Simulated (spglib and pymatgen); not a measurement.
Film: VCu3Se4, P-43m (No. 215), a = b = c = 5.5752 Å, α = β = γ = 90.00°.

Substrate: CaF2, Fm-3m (No. 225), a = b = c = 5.5160 Å, α = β = γ = 90.00°; face (001).

Q: Find a small coincidence cell for low-index faces of VCu3Se4 on CaF2 (001), and its misfit.

A: This is not unique; one that fits is lattice matching after Zur and McGill, cells up to 250 Å², about 3 % in length and 1 % in angle, strain as put on the film; geometry alone, chemistry at the interface ignored.

```
film face  film meshes  substrate meshes  area (Å²)  side 1 (Å)  side 2 (Å)  angle (°)  strain 1 (%)  strain 2 (%)
---------  -----------  ----------------  ---------  ----------  ----------  ---------  ------------  ------------
(001)                1                 2       30.4        5.52        5.52       90.0          -1.1          -1.1
(110)                5                14      213.0        5.52       38.61       90.0          -1.1          -2.1
(111)                4                14      213.0        7.80       27.30       90.0          -1.1          -0.0
(211)                2                10      152.1        7.80       19.50       90.0          -1.1          +1.0
```

CaF2: The structure is the DFT-relaxed one (GGA, GGA+U or r2SCAN) of Materials Project entry mp-2741.

Structure: Materials Project mp-21855, relaxed with DFT. Analysis: spglib and pymatgen, 0.01 Å.
